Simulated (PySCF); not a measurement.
Gas-phase reaction: 2 SnCl2 + SnH3Cl + 2 Cl2 ⇌ 3 SnHCl3

Energies from PySCF, thermal terms from the rigid-rotor harmonic-oscillator model, ideal gas at 1 bar. † marks an energy on the PBE0/def2-TZVP geometry and frequencies. MP2 and CCSD(T) freeze the core. All species are closed-shell singlets. B3LYP is the form with VWN-RPA correlation. Sn: scalar-relativistic def2 core potential, no spin-orbit coupling. SnH3Cl, SnHCl3: computed as isolated molecules; such fragments, hydroxides, amides, oligomers or adducts are transient or little studied in the gas. MP2 isn't extrapolated to the basis-set limit; its ΔH°(298 K) is -697.7 kJ in def2-SVP and -625.9 kJ in def2-TZVPP. CCSD(T) isn't extrapolated to the basis-set limit; its ΔH°(298 K) is -638.4 kJ in def2-SVP and -603.7 kJ in def2-TZVPP. The harmonic model lacks anharmonicity and excited electronic states, which grow with temperature; levels with a mode under 35 cm⁻¹ are left out. Soft modes under 120 cm⁻¹ make the harmonic entropy rough for SnCl2, SnHCl3.

ΔH° and ΔS° at 298 K: B3LYP/def2-TZVP† -505 kJ, -296 J/K; BLYP/def2-TZVP† -446 kJ, -296 J/K; CCSD(T)/def2-SVP† -638 kJ, -296 J/K; MP2/def2-SVP† -698 kJ, -296 J/K; PBE/def2-TZVP† -512 kJ, -296 J/K.

Problem. With the heat capacities included, give log10 K (1 bar) at 500, 600, 800, 1200, 1600 K from B3LYP/def2-TZVP†, BLYP/def2-TZVP†, CCSD(T)/def2-SVP†, MP2/def2-SVP†, PBE/def2-TZVP†.

Solution. 
```json
[
 {"T (K)": "500", "B3LYP/def2-TZVP†": "37.4", "BLYP/def2-TZVP†": "31.2", "CCSD(T)/def2-SVP†": "51.3", "MP2/def2-SVP†": "57.5", "PBE/def2-TZVP†": "38.1"},
 {"T (K)": "600", "B3LYP/def2-TZVP†": "28.7", "BLYP/def2-TZVP†": "23.6", "CCSD(T)/def2-SVP†": "40.3", "MP2/def2-SVP†": "45.5", "PBE/def2-TZVP†": "29.3"},
 {"T (K)": "800", "B3LYP/def2-TZVP†": "17.9", "BLYP/def2-TZVP†": "14.1", "CCSD(T)/def2-SVP†": "26.6", "MP2/def2-SVP†": "30.5", "PBE/def2-TZVP†": "18.4"},
 {"T (K)": "1200", "B3LYP/def2-TZVP†": "7.3", "BLYP/def2-TZVP†": "4.7", "CCSD(T)/def2-SVP†": "13.1", "MP2/def2-SVP†": "15.7", "PBE/def2-TZVP†": "7.6"},
 {"T (K)": "1600", "B3LYP/def2-TZVP†": "2.1", "BLYP/def2-TZVP†": "0.1", "CCSD(T)/def2-SVP†": "6.4", "MP2/def2-SVP†": "8.4", "PBE/def2-TZVP†": "2.3"}
]
```
